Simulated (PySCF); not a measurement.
B(H)(OMe)(NH2) (CH6BNO), SMILES COBN. Geometry optimised at B3LYP-D3(BJ)/def2-SVP. Other conformers were not sampled.

Give the equilibrium geometry at B3LYP-D3(BJ)/def2-SVP (PySCF confirms it by a frequency run) as bond lengths and angles, and its point group. (An estimate is asked for; the answer gives what the named calculation found.)

One answer among several that fit: point group Cs.
Atoms: B1 H2 O3 C4 H5 H6 H7 N8 H9 H10. Bonds (Å): B1–H2 1.208, B1–O3 1.367, B1–N8 1.408, O3–C4 1.406, C4–H5 1.107, C4–H6 1.100, C4–H7 1.107, N8–H9 1.011, N8–H10 1.013. Angles (°): H2–B1–O3 116.8, H2–B1–N8 119.7, O3–B1–N8 123.5, B1–O3–C4 121.9, O3–C4–H5 111.9, O3–C4–H6 108.7, O3–C4–H7 111.9, H5–C4–H6 108.0, H5–C4–H7 108.1, H6–C4–H7 108.0, B1–N8–H9 121.5, B1–N8–H10 125.0, H9–N8–H10 113.5.
